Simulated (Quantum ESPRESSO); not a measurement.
**How field gradients follow strain in SrHI (P4/nmm)**

```xyz
6
Lattice="4.2896 0.0000 0.0000 0.0000 4.2896 0.0000 0.0000 0.0000 9.0978" Properties=species:S:1:pos:R:3 pbc="T T T"
Sr     0.0000     2.1448     1.3163
Sr     2.1448     0.0000     7.7815
H      2.1448     2.1448     0.0000
H      0.0000     0.0000     0.0000
I      0.0000     2.1448     6.2299
I      2.1448     0.0000     2.8679
```
The geometry is a computed Materials Project entry, not a measured one. It is SrHI in P4/nmm; whether this form has been observed was not checked. Stability against distortions was not tested. The layers lie 3.4 Å apart; this gap hangs on dispersion, and neither it nor the stacking was checked against the measured crystal.

Isotropic strain: all lattice vectors are scaled together, so the volume changes by about three times as much; fractional positions kept.

Method: field gradients by a PBE PAW density (pw.x of a modified build of Quantum ESPRESSO, JTH datasets) with the all-electron reconstruction of Petrilli and co-workers, 30 Ha, k-mesh 5×5×3 through Γ. Values are those of the named site's first atom. Cores are frozen. Against all-electron runs on small test molecules, this scheme's |Vzz| missed by −3 to +1 % on H. Sr, I had no test against all-electron runs. Spin–orbit coupling is left out, a limit on I. The structure is static (0 K, no zero-point motion).

Unchanged cell: Vzz Sr (a.u.) = 0.336, Vzz I (a.u.) = -0.321.

How do these values move along the path (lattice scale factor: 0.98, 1.02)?


```
lattice scale factor  Vzz Sr (a.u.)  Vzz I (a.u.)
--------------------  -------------  ------------
0.98                          0.355        -0.225
1                             0.336        -0.321
1.02                          0.319        -0.404
```
